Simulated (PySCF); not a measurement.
Gas-phase reaction: HSiNH₂ → H₂SiNH

Energies from PySCF (xtb for GFN2), thermal terms from the rigid-rotor harmonic-oscillator model, ideal gas at 1 bar. † marks an energy on the PBE0/def2-TZVP geometry and frequencies; other levels use their own. CCSD(T) freezes the core. All species are closed-shell singlets. B3LYP is the form with VWN-RPA correlation. HSiNH₂, H₂SiNH: computed as isolated molecules; such fragments, hydroxides, amides, oligomers or adducts are transient or little studied in the gas. CCSD(T) isn't extrapolated to the basis-set limit; its ΔH°(298 K) is 65.4 kJ in def2-SVP and 56.2 kJ in def2-TZVPP. The harmonic model lacks anharmonicity and excited electronic states, which grow with temperature; levels with a mode under 35 cm⁻¹ are left out. Internal rotation in HSiNH₂ is treated as a harmonic vibration of one conformer, which makes the entropy rough. Warning, large T1 diagnostic: H₂SiNH (CCSD(T)/def2-SVP†).

ΔH° and ΔS° at 298 K: B3LYP/def2-TZVP† 56 kJ, 0 J/K; CCSD(T)/def2-SVP† 65 kJ, 0 J/K; GFN2-xTB -108 kJ, -2 J/K; HF/def2-TZVP† 74 kJ, 0 J/K; M06-2X/def2-TZVP† 67 kJ, 0 J/K.

### Question
With the heat capacities included, give log10 K (1 bar) at 600, 800, 1000, 1400, 1600 K from B3LYP/def2-TZVP†, CCSD(T)/def2-SVP†, GFN2-xTB, HF/def2-TZVP†, M06-2X/def2-TZVP†.

### Answer
```
T (K)  B3LYP/def2-TZVP†  CCSD(T)/def2-SVP†  GFN2-xTB  HF/def2-TZVP†  M06-2X/def2-TZVP†
-----  ----------------  -----------------  --------  -------------  -----------------
600                -4.8               -5.7       9.3           -6.4               -5.8
800                -3.6               -4.2       7.0           -4.8               -4.3
1000               -2.8               -3.3       5.5           -3.8               -3.4
1400               -1.9               -2.3       4.0           -2.6               -2.4
1600               -1.7               -2.0       3.5           -2.3               -2.0
```
